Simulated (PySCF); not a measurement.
Gas-phase reaction: 3 CH3GeH3 + CH4 ⇌ 3 GeH4 + 2 C2H5. Level: ωB97M-V/def2-TZVP†; standard pressure 1 bar.

Computed with PySCF and rigid-rotor harmonic-oscillator thermochemistry at 1 bar. S°(298 K) at PBE0/def2-TZVP differs from the NASA 1993 table for C2H5 (+9 J/mol/K); whether the harmonic model or the table's entry is off was not settled. † marks an energy on the PBE0/def2-TZVP geometry and frequencies. Open shells (unrestricted): C2H5 (multiplicity 2); the rest are closed-shell singlets. Ge: all electrons, no relativistic terms. The harmonic model lacks anharmonicity and excited electronic states, which grow with temperature; levels with a mode under 35 cm⁻¹ are left out. Internal rotation in CH3GeH3, C2H5 is treated as a harmonic vibration of one conformer, which makes the entropy rough.

```json
[
 {"T (K)": "500", "1000/T (1/K)": "2.0000", "log10 K": "-37.97"},
 {"T (K)": "600", "1000/T (1/K)": "1.6667", "log10 K": "-30.16"},
 {"T (K)": "800", "1000/T (1/K)": "1.2500", "log10 K": "-20.42"},
 {"T (K)": "1000", "1000/T (1/K)": "1.0000", "log10 K": "-14.58"},
 {"T (K)": "1200", "1000/T (1/K)": "0.8333", "log10 K": "-10.70"},
 {"T (K)": "1400", "1000/T (1/K)": "0.7143", "log10 K": "?"}
]
```

**Question.** Fit log10 K = a + b·(1000/T) to the five rows, get the mean ΔH° and ΔS°, and predict log10 K at 1400 K.

**Answer.** Means: 1000/T = 1.3500, log10 K = -22.766. Sums of products about the means: Sxy = -21.55848, Sxx = 0.922278, so b = Sxy/Sxx = -23.38 and a = -22.766 − (-23.38)×1.3500 = 8.80.
ΔH° = −R ln 10 × 1000 K × b = −19.145 × (-23.38) = 448 kJ; ΔS° = R ln 10 × a = 168 J/K. The run's own values go from 448 kJ and 170 J/K at 500 K to 444 kJ and 165 J/K at 1400 K.
Prediction at 1400 K: 8.80 + (-23.38)×0.7143 = -7.90. The computed value is -7.94, 0.04 from the line.
For scale, ΔH°(298 K) is 449 kJ at this level, 446 kJ at ωB97X-V/def2-TZVP†, and runs from 299 to 488 kJ over the 20 levels computed.
